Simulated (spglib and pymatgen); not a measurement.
## Ce3(SiRh)4: a form to analyse

```
CELL_PARAMETERS angstrom
     -2.02514     2.08783    12.20158
      2.02514    -2.08783    12.20158
      2.02514     2.08783   -12.20158
ATOMIC_POSITIONS crystal
  Ce 0.50000 0.00000 0.50000
  Ce 0.14436 0.14436 0.00000
  Ce 0.85564 0.85564 0.00000
  Si 0.30150 0.30150 0.00000
  Si 0.69850 0.69850 0.00000
  Si 0.04835 0.54835 0.50000
  Si 0.95165 0.45165 0.50000
  Rh 0.40088 0.40088 0.00000
  Rh 0.59912 0.59912 0.00000
  Rh 0.25016 0.75016 0.50000
  Rh 0.74984 0.24984 0.50000
```

Task: Give the reciprocal lattice vectors (with 2π) and the volume of the Brillouin zone.

Result: rows in 1/Å:
```
0.0000  1.5047  0.2575
1.5513  0.0000  0.2575
1.5513  1.5047  0.0000
```

Zone volume 1.202 Å⁻³.

Task: Reduce the Γ-centred 8×8×8 Monkhorst–Pack mesh by symmetry and time reversal: how many points are left?

Result: 95 of 512.

Structure: Materials Project mp-1102698, relaxed with DFT. Worked out with spglib and pymatgen to 0.01 Å.
